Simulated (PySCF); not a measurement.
Gas-phase reaction: 2 InHCl₂ + 2 F → 2 InF + 2 HCl + Cl₂

Method: PySCF energies plus ideal-gas RRHO corrections (1 bar). † marks an energy on the PBE0/def2-TZVP geometry and frequencies. MP2 and CCSD(T) freeze the core. Open shells (unrestricted): F (multiplicity 2); the rest are closed-shell singlets. Spin-orbit splitting is ignored; it lowers the true energy and changes the entropy of F. B3LYP is the form with VWN-RPA correlation. In: scalar-relativistic def2 core potential, no spin-orbit coupling. InHCl₂: computed as isolated molecules; such fragments, hydroxides, amides, oligomers or adducts are transient or little studied in the gas. MP2 isn't extrapolated to the basis-set limit. CCSD(T) isn't extrapolated to the basis-set limit.

```
level                ΔH°(298 K), kJ
-------------------  --------------
B3LYP/def2-TZVP†               -410
CCSD(T)/def2-TZVPP†             ___
MP2/def2-SVP†                  -280
MP2/def2-TZVPP†                 ___
PBE0/def2-QZVP†                 ___
ωB97M-V/def2-TZVP†             -343
```

### Question
What belongs in the gaps?

### Answer

- CCSD(T)/def2-TZVPP†, ΔH°(298 K), kJ: -339
- MP2/def2-TZVPP†, ΔH°(298 K), kJ: -388
- PBE0/def2-QZVP†, ΔH°(298 K), kJ: -356
